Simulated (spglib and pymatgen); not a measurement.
Space group I4mm (No. 107); a = b = 3.718 Å, c = 12.280 Å, α = β = γ = 90.00°

| atom | site | symmetry | x | y | z |
|---|---|---|---|---|---|
| Sr | 2a | 4mm | 0.0000 | 0.0000 | 0.6442 |
| Sm | 2a | 4mm | 0.0000 | 0.0000 | 0.3604 |
| Al | 2a | 4mm | 0.0000 | 0.0000 | 0.0028 |
| O | 2a | 4mm | 0.0000 | 0.0000 | 0.8396 |
| O | 2a | 4mm | 0.0000 | 0.0000 | 0.1669 |
| O | 4b | 2mm. | 0.0000 | 0.5000 | 0.4930 |

Problem. Expand the sites to the full conventional cell.

Solution. 14 atoms, in fractional coordinates:

```
atom       x       y       z
----  ------  ------  ------
Sr    0.0000  0.0000  0.6442
Sr    0.5000  0.5000  0.1442
Sm    0.0000  0.0000  0.3604
Sm    0.5000  0.5000  0.8604
Al    0.0000  0.0000  0.0028
Al    0.5000  0.5000  0.5028
O     0.0000  0.0000  0.8396
O     0.5000  0.5000  0.3396
O     0.0000  0.0000  0.1669
O     0.5000  0.5000  0.6669
O     0.0000  0.5000  0.4930
O     0.0000  0.5000  0.9930
O     0.5000  0.0000  0.4930
O     0.5000  0.0000  0.9930
```

Structure: Materials Project mp-1217962, relaxed with DFT. Worked out with spglib and pymatgen to 0.01 Å.
